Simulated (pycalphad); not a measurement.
Source of the numbers: pycalphad with the COST 507 light-alloy database (1999); pressure 1 atm. The data set is of 1999 and partly superseded. Diffusion is slow at the low end, where real alloys seldom reach equilibrium.

Molar enthalpy of Ti-3.999Ta (wt.%) in equilibrium (SER reference):

```csv
T (°C),H (kJ/mol),phases
2577,112.13,liquid
2427,105.20,liquid
2277,98.27,liquid
2127,91.33,liquid
1977,84.40,liquid
1827,77.47,liquid
1777,75.16,liquid
1727,72.85,liquid
1677,56.46,bcc + liquid
1627,54.33,bcc
1577,52.50,bcc
1527,50.70,bcc
1377,45.51,bcc
1227,40.61,bcc
1077,35.93,bcc
927,31.43,bcc
777,22.50,hcp
627,17.62,hcp
477,12.94,hcp
327,8.47,hcp
```

Cooling from 1727 °C to 1627 °C, across the freezing range, releases 18.5 kJ/mol, or 376 J/g. The slope is 46 J/(mol K) in the liquid and 37 J/(mol K) just below the solidus, where it includes any heat of precipitation. Liquidus 1682 °C, solidus 1677 °C. Changes were sought between steps of 50 K, so a narrower field can be missed.
